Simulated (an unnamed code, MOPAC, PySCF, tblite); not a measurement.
Potential energy curve for SiF, doublet. Each curve is given relative to its own lowest point near equilibrium.

| R / Å | A | B | C | D |
|---|---|---|---|---|
| 1.29 | 437.9 | 150.4 | 447.4 | 323.9 |
| 1.38 | 183.6 | 64.5 | 211.0 | 142.1 |
| 1.45 | 84.6 | 23.2 | 102.2 | 63.5 |
| 1.49 | 50.9 | 9.2 | 61.5 | 35.5 |
| 1.57 | 13.7 | 0.0 | 14.1 | 5.8 |
| 1.61 | 5.2 | 3.9 | 3.5 | 0.7 |
| 1.64 | 1.7 | 10.1 | 0.0 | 0.0 |
| 1.69 | 0.0 | 25.8 | 0.9 | 3.7 |
| 1.79 | 6.6 | 72.4 | 21.1 | 24.0 |
| 1.86 | 16.0 | 112.5 | 44.8 | 44.8 |
| 2.03 | 47.6 | 213.6 | 117.3 | 105.9 |
| 2.16 | 76.7 | 281.1 | 178.9 | 155.7 |
| 2.44 | 145.8 | 397.2 | 361.4 | 256.5 |
| 2.69 | 203.9 | 486.6 | 406.6 | 332.1 |
| 2.90 | — | 543.8 | 422.3 | 383.2 |
| 3.20 | — | 591.7 | 433.3 | 436.5 |
| 3.58 | — | — | 440.1 | 479.4 |
| 3.93 | — | — | 443.2 | 502.6 |
| 4.37 | — | — | 445.0 | 518.9 |
| 4.78 | — | — | 445.7 | 527.6 |
| 5.66 | — | — | 446.0 | 537.3 |
| 6.44 | — | — | 446.0 | 541.4 |

Energies in kJ/mol.

Q: Assign the columns to these levels of theory: GFN2-xTB, 300 K electronic temperature (tblite); PM3, unrestricted, heats of formation (MOPAC); unrestricted PBE/cc-pVQZ run with the unnamed code; unrestricted MP2 (frozen core)/3-21G (PySCF).

A: A is GFN2-xTB; B is PM3; C is UMP2/3-21G; D is UKS-PBE.

A dash means that the run gave no value there, or that the column was ended at a point which the program doubted or which failed a test of continuity chosen for this set; such a test can also cut sound points.

The unrestricted determinant behind UMP2/3-21G is spin-contaminated at 2.44 to 6.44 Å (<S²> up to 1.8, against 0.75 for a pure doublet). The unrestricted determinant behind UKS-PBE is spin-contaminated at 3.20 to 6.44 Å (<S²> up to 1.5, against 0.75 for a pure doublet).
